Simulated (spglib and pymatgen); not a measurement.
Space group P-62m (No. 189); a = 7.3334 Å, b = 7.3334 Å, c = 4.0621 Å, α = 90.00°, β = 90.00°, γ = 120.00°

| atom | site | symmetry | x | y | z |
|---|---|---|---|---|---|
| Er | 3g | m2m | 0.4116 | 0.4116 | 0.5000 |
| Mg | 3f | m2m | 0.0000 | 0.2440 | 0.0000 |
| Pd | 2c | -6.. | 0.3333 | 0.6667 | 0.0000 |
| Pd | 1b | -62m | 0.0000 | 0.0000 | 0.5000 |

All Pd atoms are moved by 0.15 Å along [110], the rest is kept.

Q: Give the symmetry of the changed crystal and its independent sites.

A: Orthorhombic, point group mm2 (order 4, from 12), Pearson symbol oS18. Sites in one of the equivalent settings:

Space group Amm2 (No. 38); a = 4.0621 Å, b = 12.7019 Å, c = 7.3334 Å, α = 90.00°, β = 90.00°, γ = 90.00°

| atom | site | symmetry | x | y | z |
|---|---|---|---|---|---|
| Er | 2b | mm2 | 0.5000 | 0.5000 | 0.9116 |
| Er | 4e | m.. | 0.5000 | 0.2942 | 0.2942 |
| Mg | 2a | mm2 | 0.0000 | 0.0000 | 0.7560 |
| Mg | 4d | m.. | 0.0000 | 0.1220 | 0.1220 |
| Pd | 4d | m.. | 0.0000 | 0.3333 | 0.0205 |
| Pd | 2b | mm2 | 0.5000 | 0.5000 | 0.5205 |

Structure: Materials Project mp-1079435, relaxed with DFT. Worked out with spglib and pymatgen to 0.01 Å.
